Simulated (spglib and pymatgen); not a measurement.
Co(SbO₃)₂: a form to analyse

```yaml
crystal:
  lattice:
    - [4.65720, 0.00000, 0.00000]
    - [0.00000, 4.65720, 0.00000]
    - [0.00000, 0.00000, 9.32284]
  atoms:
    - { symbol: Co, position: [0.00000, 0.00000, 0.00000] }
    - { symbol: Co, position: [0.50000, 0.50000, 0.50000] }
    - { symbol: Sb, position: [0.00000, 0.00000, 0.66760] }
    - { symbol: Sb, position: [0.00000, 0.00000, 0.33240] }
    - { symbol: Sb, position: [0.50000, 0.50000, 0.83240] }
    - { symbol: Sb, position: [0.50000, 0.50000, 0.16760] }
    - { symbol: O, position: [0.69132, 0.30867, 0.00000] }
    - { symbol: O, position: [0.30868, 0.69132, 0.00000] }
    - { symbol: O, position: [0.80868, 0.80868, 0.50000] }
    - { symbol: O, position: [0.19133, 0.19132, 0.50000] }
    - { symbol: O, position: [0.69782, 0.30218, 0.32790] }
    - { symbol: O, position: [0.30218, 0.69782, 0.67210] }
    - { symbol: O, position: [0.80218, 0.80218, 0.17210] }
    - { symbol: O, position: [0.19782, 0.19782, 0.82790] }
    - { symbol: O, position: [0.69782, 0.30218, 0.67210] }
    - { symbol: O, position: [0.30218, 0.69782, 0.32790] }
    - { symbol: O, position: [0.80218, 0.80218, 0.82790] }
    - { symbol: O, position: [0.19782, 0.19782, 0.17210] }
```

Task: Convert this structure to an XYZ file.

Result: 
```xyz
18
Lattice="4.6572 0.0000 0.0000 0.0000 4.6572 0.0000 0.0000 0.0000 9.3228" Properties=species:S:1:pos:R:3 pbc="T T T"
Co     0.0000     0.0000     0.0000
Co     2.3286     2.3286     4.6614
Sb     0.0000     0.0000     6.2239
Sb     0.0000     0.0000     3.0989
Sb     2.3286     2.3286     7.7603
Sb     2.3286     2.3286     1.5625
O      3.2196     1.4376     0.0000
O      1.4376     3.2196     0.0000
O      3.7662     3.7662     4.6614
O      0.8910     0.8910     4.6614
O      3.2499     1.4073     3.0570
O      1.4073     3.2499     6.2659
O      3.7359     3.7359     1.6045
O      0.9213     0.9213     7.7184
O      3.2499     1.4073     6.2659
O      1.4073     3.2499     3.0570
O      3.7359     3.7359     7.7184
O      0.9213     0.9213     1.6045
```

Coordinates from mp-21908 of the Materials Project (computed, not measured). Worked out with spglib and pymatgen to 0.01 Å.
